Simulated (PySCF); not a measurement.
Gas-phase reaction: SnI₂ + 2 Cl₂ → SnCl₄ + I₂

Computed with PySCF (xtb for GFN2) and rigid-rotor harmonic-oscillator thermochemistry at 1 bar. † marks an energy on the PBE0/def2-TZVP geometry and frequencies; other levels use their own. MP2 and CCSD(T) freeze the core. All species are closed-shell singlets. I, Sn: scalar-relativistic def2 core potential, no spin-orbit coupling. MP2 isn't extrapolated to the basis-set limit; its ΔH°(298 K) is -473.6 kJ in def2-SVP and -435.5 kJ in def2-TZVPP. CCSD(T) isn't extrapolated to the basis-set limit; its ΔH°(298 K) is -440.6 kJ in def2-SVP and -426.3 kJ in def2-TZVPP. The harmonic model lacks anharmonicity and excited electronic states, which grow with temperature; levels with a mode under 35 cm⁻¹ are left out. Soft modes under 120 cm⁻¹ make the harmonic entropy rough for SnI₂, SnCl₄.

ΔH° and ΔS° at 298 K: CCSD(T)/def2-TZVPP† -426 kJ, -162 J/K; GFN2-xTB -112 kJ, -148 J/K; M06-2X/def2-TZVP† -439 kJ, -162 J/K; MP2/def2-TZVPP† -435 kJ, -162 J/K; PBE/def2-SVP -392 kJ, -162 J/K.

With the heat capacities included, give log10 K (1 bar) at 600, 1000, 1400, 1800, 2000 K from CCSD(T)/def2-TZVPP†, GFN2-xTB, M06-2X/def2-TZVP†, MP2/def2-TZVPP†, PBE/def2-SVP.


| T (K) | CCSD(T)/def2-TZVPP† | GFN2-xTB | M06-2X/def2-TZVP† | MP2/def2-TZVPP† | PBE/def2-SVP |
|---|---|---|---|---|---|
| 600 | 28.7 | 2.2 | 29.9 | 29.5 | 25.8 |
| 1000 | 14.1 | -1.5 | 14.8 | 14.6 | 12.3 |
| 1400 | 7.9 | -3.0 | 8.4 | 8.2 | 6.6 |
| 1800 | 4.5 | -3.8 | 4.9 | 4.8 | 3.5 |
| 2000 | 3.3 | -4.1 | 3.7 | 3.6 | 2.4 |
